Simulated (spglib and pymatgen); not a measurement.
CsGaS3: monoclinic, a = 7.6569 Å, b = 12.6418 Å, c = 6.4674 Å, α = 90.00°, β = 107.63°, γ = 90.00°.

Compute d for (-1 0 3) and (3 -2 1) and their interplanar angle.

d(-1 0 3) = 2.155 Å, d(3 -2 1) = 1.958 Å, angle between normals 71.2°; both lie in the zone [351].

Compute d for (-1 2 -1) and (3 -1 0) and their interplanar angle.

d(-1 2 -1) = 3.459 Å, d(3 -1 0) = 2.389 Å, angle between normals 137.4°; both lie in the zone [-1 -3 -5].

Give the spacings of the planes (-2 3 1) and (010) and the angle between them.

d(-2 3 1) = 2.765 Å, d(010) = 12.642 Å, angle between normals 49.0°; both lie in the zone [-1 0 -2].

Coordinates from mp-562726 of the Materials Project (computed, not measured). Worked out with spglib and pymatgen to 0.01 Å.
